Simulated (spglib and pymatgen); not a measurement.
Space group P3 (No. 143); a = b = 6.229 Å, c = 11.572 Å, α = β = 90.00°, γ = 120.00°

```csv
atom,site,symmetry,x,y,z
Y,1b,3..,0.3333,0.6667,0.7311
Y,1a,3..,0.0000,0.0000,0.7312
Y,1a,3..,0.0000,0.0000,0.2314
Dy,1b,3..,0.3333,0.6667,0.2307
Dy,1c,3..,0.6667,0.3333,0.7738
Dy,1c,3..,0.6667,0.3333,0.2739
Mn,3d,1,0.0003,0.3335,0.4992
Mn,3d,1,0.3330,0.3334,0.9994
O,3d,1,0.3080,0.3334,0.8351
O,3d,1,0.0258,0.3341,0.3348
O,3d,1,0.3597,0.0265,0.6636
O,3d,1,0.6662,0.0259,0.1638
O,1c,3..,0.6667,0.3333,0.9747
O,1c,3..,0.6667,0.3333,0.4745
O,1b,3..,0.3333,0.6667,0.5191
O,1a,3..,0.0000,0.0000,0.5190
O,1a,3..,0.0000,0.0000,0.0192
O,1b,3..,0.3333,0.6667,0.0197
```

Question: Describe the stacking of atomic layers parallel to (001) and the surface mesh of an ideal cut.

Answer: Surface mesh 6.229 Å × 6.229 Å, angle 120.0°, area 33.61 Å². The stacking repeats (up to a lateral shift) every 11.572 Å. Layers (atoms within 0.1 Å grouped), per mesh:

| layer | height (Å) | atoms | gap to next (Å) |
|---|---|---|---|
| 1 | 0.00 | O3 | 0.78 |
| 2 | 0.78 | Y2 | 0.49 |
| 3 | 1.28 | Dy | 0.71 |
| 4 | 1.98 | O3 | 1.62 |
| 5 | 3.60 | O | 0.29 |
| 6 | 3.89 | Mn3 | 0.23 |
| 7 | 4.12 | O2 | 1.67 |
| 8 | 5.79 | O3 | 0.78 |
| 9 | 6.57 | Dy Y | 0.50 |
| 10 | 7.06 | Dy | 0.70 |
| 11 | 7.77 | O3 | 1.62 |
| 12 | 9.38 | O | 0.29 |
| 13 | 9.67 | Mn3 | 0.23 |
| 14 | 9.90 | O2 | 1.67 |

Coordinates from mp-1225181 of the Materials Project (computed, not measured). Worked out with spglib and pymatgen to 0.01 Å.
